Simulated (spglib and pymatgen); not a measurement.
Data:

```cif
data_Cl6Cr2Cs2
_chemical_formula_sum 'Cs2 Cr2 Cl6'
_space_group_name_H-M_alt 'P 1'
_space_group_IT_number 1
_cell_length_a 7.38377
_cell_length_b 7.38377
_cell_length_c 6.19074
_cell_angle_alpha 90.000
_cell_angle_beta 90.000
_cell_angle_gamma 120.000
loop_
_space_group_symop_operation_xyz
  'x, y, z'
loop_
_atom_site_label
_atom_site_type_symbol
_atom_site_fract_x
_atom_site_fract_y
_atom_site_fract_z
_atom_site_occupancy
Cs1 Cs 0.33333 0.66667 0.75433 1
Cs2 Cs 0.66667 0.33333 0.25433 1
Cr1 Cr 0.00000 0.00000 0.02005 1
Cr2 Cr 0.00000 0.00000 0.52005 1
Cl1 Cl 0.84551 0.69102 0.76954 1
Cl2 Cl 0.15449 0.84551 0.26954 1
Cl3 Cl 0.30898 0.15449 0.76954 1
Cl4 Cl 0.15449 0.30898 0.26954 1
Cl5 Cl 0.84551 0.15449 0.76954 1
Cl6 Cl 0.69102 0.84551 0.26954 1
```

Q: Reduce this cell to its standard setting and name the space group.

A: Hexagonal, point group 6mm, Pearson symbol hP10; the primitive cell holds 10 atoms. Sites, in one of the equivalent choices of origin:

Space group P6₃mc (No. 186); a = b = 7.384 Å, c = 6.191 Å, α = β = 90.00°, γ = 120.00°

| atom | site | symmetry | x | y | z |
|---|---|---|---|---|---|
| Cs | 2b | 3m. | 0.6667 | 0.3333 | 0.2543 |
| Cr | 2a | 3m. | 0.0000 | 0.0000 | 0.0201 |
| Cl | 6c | .m. | 0.1545 | 0.3090 | 0.2695 |

Structure: Materials Project mp-610955, relaxed with DFT. Analysis: spglib and pymatgen, 0.01 Å.
